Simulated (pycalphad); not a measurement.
Computed with pycalphad from the COST 507 light-alloy database (1999), at 1 atm. The database dates from 1999; later assessments differ in places, in temperatures and in the compounds included. Amounts are mole fractions of atoms.

### Question
Give the equilibrium state of Mg-11.7Zn-19.57Cu (wt.%) at 650 K.

### Answer
HCP_A3, fraction 0.723, with 1.0 Zn, 0.03 Cu wt.%; LAVES_C15, fraction 0.157, with 41.9 Zn, 42.1 Cu wt.%; CUMG2, fraction 0.120, with no Zn, 56.7 Cu wt.%.

### Question
Give the equilibrium state of Mg-11.7Zn-19.57Cu (wt.%) at 725 K.

### Answer
LIQUID, fraction 0.687, with 15.3 Zn, 26.2 Cu wt.%; HCP_A3, fraction 0.313, with 1.3 Zn, 0.08 Cu wt.%.

Database names, with the compositions (at.%) that they take in these runs: LAVES_C15: Zn 32-36 Mg 33 Cu 30-34; CUMG2: Mg 67 Cu 33. HCP_A3 is hcp. An entry "none" or "no" means that the model of the phase leaves that element out.
